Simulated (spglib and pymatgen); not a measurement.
# Bi$_{2}$Te$_{2}$S: one structure

This cell was written in a non-standard basis with a shifted origin.

```cif
data_Bi2STe2
_chemical_formula_sum 'Bi2 S1 Te2'
_space_group_name_H-M_alt 'P 1'
_space_group_IT_number 1
_cell_length_a 20.99617
_cell_length_b 20.99617
_cell_length_c 10.71371
_cell_angle_alpha 20.081
_cell_angle_beta 11.515
_cell_angle_gamma 11.693
loop_
_space_group_symop_operation_xyz
  'x, y, z'
loop_
_atom_site_label
_atom_site_type_symbol
_atom_site_fract_x
_atom_site_fract_y
_atom_site_fract_z
_atom_site_occupancy
Bi1 Bi 0.94822 0.15151 0.93455 1
Bi2 Bi 0.94822 0.92913 0.71218 1
S1 S 0.94822 0.54032 0.32337 1
Te1 Te 0.94822 0.31925 0.10229 1
Te2 Te 0.94822 0.76139 0.54444 1
```

### Question
What is the symmetry of this crystal? Give space group, standard cell and sites.

### Answer
Trigonal, point group -3m, Pearson symbol hR5; the primitive cell holds 5 atoms. Sites, in one of the equivalent choices of origin:

Space group R-3m, hexagonal axes (No. 166); a = 4.277 Å, b = 4.277 Å, c = 31.276 Å, α = 90.00°, β = 90.00°, γ = 120.00°

| atom | site | symmetry | x | y | z |
|---|---|---|---|---|---|
| Bi | 6c | 3m | 0.0000 | 0.0000 | 0.3888 |
| Te | 6c | 3m | 0.0000 | 0.0000 | 0.2211 |
| S | 3a | -3m | 0.0000 | 0.0000 | 0.0000 |

Structure: Materials Project mp-27910, relaxed with DFT. Worked out with spglib and pymatgen to 0.01 Å.
